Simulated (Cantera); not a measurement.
Cantera run:

```python
import numpy as np
import cantera as ct

gas_names = """
    O2 F2
""".split()
cond_names = """
    Li(L) LiF(L) Li2O(s)
""".split()


# ... load() reads the species with a 1 bar reference pressure and builds the phases ...
species = {s.name: s for s in load("nasa_gas.yaml", gas_names) + load("nasa_condensed.yaml", cond_names)}
T = 1575
g = {n: (s.thermo.h(T) - T * s.thermo.s(T)) / (ct.gas_constant * T * np.log(10)) for n, s in species.items()}
valid = cond_names  # the entries whose range holds T


def stable(la, lb):
    # potentials (over RT ln 10) of the two non-metals from log10 p(O2) and log10 p(F2) in bar
    mu = {}
    mu["O"] = (g["O2"] + la) / 2
    mu["F"] = (g["F2"] + lb) / 2
    cost = {}
    for n in valid:
        c = species[n].composition
        cost[n] = (g[n] - sum(c.get(e, 0) * m for e, m in mu.items())) / c["Li"]
    return min(cost, key=cost.get)


results = []
for lb in [0, -2.4, -4.9, -7.3, -9.8, -12.2, -14.7, -17.1, -19.6, -22]:
    row = [stable(la, lb) for la in [-13, -12.1, -11.2, -10.4, -9.5, -8.6, -7.8, -6.9, -6, -5.1, -4.2, -3.4, -2.5, -1.6, -0.8, 0.1, 1]]
    results.append(row)
    print(f"{lb:6.1f}  " + " ".join(f"{valid.index(n):x}" for n in row))
print("key: " + ", ".join(f"{i:x} {n}" for i, n in enumerate(valid)))
```

Output:

```
   0.0  1 1 1 1 1 1 1 1 1 1 1 1 1 1 1 1 1
  -2.4  1 1 1 1 1 1 1 1 1 1 1 1 1 1 1 1 1
  -4.9  1 1 1 1 1 1 1 1 1 1 1 1 1 1 1 1 1
  -7.3  1 1 1 1 1 1 1 1 1 1 1 1 1 1 1 1 1
  -9.8  1 1 1 1 1 1 1 1 1 1 1 1 1 1 1 1 1
 -12.2  1 1 1 1 1 1 1 1 1 1 1 1 1 1 1 1 1
 -14.7  1 1 1 1 1 1 1 1 1 1 1 1 1 1 1 1 1
 -17.1  1 1 1 1 1 1 1 1 1 1 1 1 1 1 1 1 1
 -19.6  1 1 1 1 1 1 1 1 1 1 1 1 1 1 2 2 2
 -22.0  1 1 1 1 1 1 1 1 2 2 2 2 2 2 2 2 2
key: 0 Li(L), 1 LiF(L), 2 Li2O(s)
```

Standard-state values (1 bar) from the NASA 1993 polynomials, evaluated with Cantera. Not in the tables: the peroxide.
